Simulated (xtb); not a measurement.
tellurophene (C$_{4}$H$_{4}$Te), singlet, from a rough starting geometry; xtb with GFN2-xTB.

Here is a job for xtb.
```
$ xtb mol.xyz --gfn 2 --opt vtight --json

# file mol.xyz
9

C      0.58971849    -0.68466284    -0.20455571
C     -0.73982097    -0.52486374    -0.18695807
C     -1.36452124     0.65529756     0.21132000
Te     0.26592996     2.02657084     0.61242310
C      1.41681933     0.38248592     0.09747473
H      1.08308980    -1.58433990    -0.48032313
H     -1.38349956    -1.36631800    -0.51391330
H     -2.42635471     0.79816586     0.28312993
H      2.49111517     0.37009633     0.18393932
```

The log (banner, timings and long lists left out):

```
   ID    Z sym.   atoms
    1    6 C      1-3, 5
    2   52 Te     4
    3    1 H      6-9

           -------------------------------------------------
          |                Calculation Setup                |
           -------------------------------------------------

           -------------------------------------------------
          |                 G F N 2 - x T B                 |
           -------------------------------------------------

          ...................................................
          :                      SETUP                      :
          :.................................................:
          :  # basis functions                  30          :
          :  # atomic orbitals                  29          :
          :  # shells                           15          :
          :  # electrons                        26          :
          :  max. iterations                   250          :
          :  Hamiltonian                  GFN2-xTB          :
          :  restarted?                      false          :
          :  GBSA solvation                  false          :
          :  PC potential                    false          :
          :  electronic temp.          300.0000000     K    :
          :  accuracy                    1.0000000          :
          :  -> integral cutoff          0.2500000E+02      :
          :  -> integral neglect         0.1000000E-07      :
          :  -> SCF convergence          0.1000000E-05 Eh   :
          :  -> wf. convergence          0.1000000E-03 e    :
          :  Broyden damping             0.4000000          :
          :  net charge                          0          :
          :  unpaired electrons                  0          :
          ...................................................

 iter      E             dE          RMSdq      gap      omega  full diag
   1    -13.7233857 -0.137234E+02  0.523E+00    3.19       0.0  T
   2    -13.1403420  0.583044E+00  0.628E+00    2.39       1.0  T
   3    -13.6615102 -0.521168E+00  0.371E+00    3.12       1.0  T
   4    -13.8044912 -0.142981E+00  0.249E+00    3.26       1.0  T
   5    -13.8157251 -0.112339E-01  0.199E+00    3.21       1.0  T
   6    -13.8157134  0.117335E-04  0.194E+00    3.21       1.0  T
   7    -13.8157586 -0.452154E-04  0.884E-01    3.22       1.0  T
   8    -13.8162491 -0.490574E-03  0.394E-01    3.20       1.0  T
   9    -13.8162748 -0.256769E-04  0.148E-01    3.19       1.0  T
[...]
         :: total energy             -13.615449258842 Eh    ::
 * total energy  :   -13.6154493 Eh     change       -0.1335287E-10 Eh
 * total energy  :   -13.6280920 Eh     change       -0.1264274E-01 Eh
 * total energy  :   -13.6298259 Eh     change       -0.1733909E-02 Eh
 * total energy  :   -13.6298308 Eh     change       -0.4925519E-05 Eh
 * total energy  :   -13.6300147 Eh     change       -0.1838205E-03 Eh
 * total energy  :   -13.6300422 Eh     change       -0.2757478E-04 Eh
 * total energy  :   -13.6300459 Eh     change       -0.3708068E-05 Eh
 * total energy  :   -13.6300487 Eh     change       -0.2802785E-05 Eh
 * total energy  :   -13.6300495 Eh     change       -0.7594897E-06 Eh
 * total energy  :   -13.6300496 Eh     change       -0.1254845E-06 Eh
 * total energy  :   -13.6300496 Eh     change       -0.1276844E-07 Eh
   *** GEOMETRY OPTIMIZATION CONVERGED AFTER 11 ITERATIONS ***
         :: total energy             -13.630049641428 Eh    ::
[...]
     4  52 Te       2.119     0.084   414.756    37.640
     5   6 C        2.838    -0.066    29.635     8.921
     6   1 H        0.926     0.032     2.559     2.502
     7   1 H        0.926     0.032     2.559     2.502
     8   1 H        0.926     0.033     2.539     2.492
     9   1 H        0.926     0.033     2.539     2.492

 Mol. C6AA /au·bohr⁶  :       2332.445790
 Mol. C8AA /au·bohr⁸  :     117716.041181
 Mol. α(0) /au        :         83.117583

Wiberg/Mayer (AO) data.
largest (>0.10) Wiberg bond orders for each atom

 ---------------------------------------------------------------------------
     #   Z sym  total        # sym  WBO       # sym  WBO       # sym  WBO
 ---------------------------------------------------------------------------
     1   6 C    3.990 --     5 C    1.705     2 C    1.228     6 H    0.960
     2   6 C    3.990 --     3 C    1.705     1 C    1.228     7 H    0.960
     3   6 C    3.972 --     2 C    1.705     4 Te   1.147     8 H    0.973
                             5 C    0.125
     4  52 Te   2.512 --     3 C    1.147     5 C    1.147
     5   6 C    3.972 --     1 C    1.705     4 Te   1.147     9 H    0.973
                             3 C    0.125
     6   1 H    0.999 --     1 C    0.960
     7   1 H    0.999 --     2 C    0.960
     8   1 H    0.999 --     3 C    0.973
     9   1 H    0.999 --     5 C    0.973
 ---------------------------------------------------------------------------

Topologies differ in total number of bonds
Writing topology from bond orders to xtbtopo.mol

molecular dipole:
                 x           y           z       tot (Debye)
 q only:        0.019       0.191       0.062
   full:        0.005       0.054       0.018       0.146
molecular quadrupole (traceless):
                xx          xy          yy          xz          yz          zz
 q only:       -0.133       0.134       1.145       0.055       0.782      -1.012
  q+dip:        1.934      -0.048       1.134       0.044       1.522      -3.068
   full:        2.051      -0.071       1.019       0.037       1.480      -3.070

optimized geometry written to: xtbopt.xyz

           -------------------------------------------------
          | TOTAL ENERGY              -13.630049641428 Eh   |
          | GRADIENT NORM               0.000051946068 Eh/α |
          | HOMO-LUMO GAP               3.587007541738 eV   |
           -------------------------------------------------
```
